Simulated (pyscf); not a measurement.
# Four-centre exchange: `[Cl][GeH]([Cl])[Cl]` + `[ClH]` -> `[Cl][Ge]([Cl])([Cl])[Cl]` + `[H][H]`

Gas phase, singlet surface, charge 0. Bonds broken: Ge2–H5, Cl6–H7. Bonds formed: Ge2–Cl6, H5–H7. Optimised with ωB97X-D3(BJ)/def2-SVP in PySCF.

Transition state (Å):

```xyz
7

Cl    -0.0872    -0.0860     2.0164
Ge    -0.9369    -0.1817     0.0781
Cl    -1.3005    -2.3039    -0.1305
Cl    -2.8728     0.6107    -0.2590
H      0.1311    -0.4503    -1.2945
Cl     0.1066     1.9676    -0.5442
H      0.3087     0.4765    -1.2296
```

One imaginary mode, 1220i cm⁻¹; descent along it reached the two sides named.

| bond | change | reactant side (Å) | saddle | product side |
|---|---|---|---|---|
| Ge2–H5 | breaks | 1.518 | 1.760 | 3.9 |
| Cl6–H7 | breaks | 1.284 | 1.653 | 3.8 |
| Ge2–Cl6 | forms | 3.5 | 2.469 | 2.117 |
| H5–H7 | forms | 3.3 | 0.946 | 0.760 |

Electronic energies relative to the separated reactants (kcal/mol):

```
level                   barrier  reaction energy  reverse barrier
----------------------  -------  ---------------  ---------------
ωB97X-D3(BJ)/def2-TZVP     44.9            -12.9             57.8
PBE/def2-TZVP              38.7             -9.9             48.5
r²SCAN/def2-TZVP           40.5            -11.6             52.1
B3LYP-D3(BJ)/def2-TZVP     43.7            -11.0             54.7
PBE0-D3(BJ)/def2-TZVP      41.5            -10.5             51.9
M06-2X/def2-TZVP           44.0            -13.6             57.6
ωB97M-D3(BJ)/def2-TZVP     47.0             -9.7             56.7
HF/def2-TZVP               67.1             -6.9             74.1
```

With ωB97M-D3(BJ)/def2-TZVP energies and thermal terms (ideal gas, 1 atm, RRHO with modes under 100 cm⁻¹ raised to 100, one conformer, R ln 2 for rigid chiral ones), in kcal/mol:

```
T (K)   ΔH‡   ΔG‡     ΔH    ΔG
-----  ----  ----  -----  ----
298    45.9  55.3  -11.1  -8.5
600    45.9  64.9  -10.3  -6.2
900    46.3  74.3   -9.7  -4.3
1200   46.8  83.6   -9.4  -2.6
```

This is the saddle that the search found; another between the same sides may lie lower. Elements up to Kr have no core potential and no relativistic terms here.
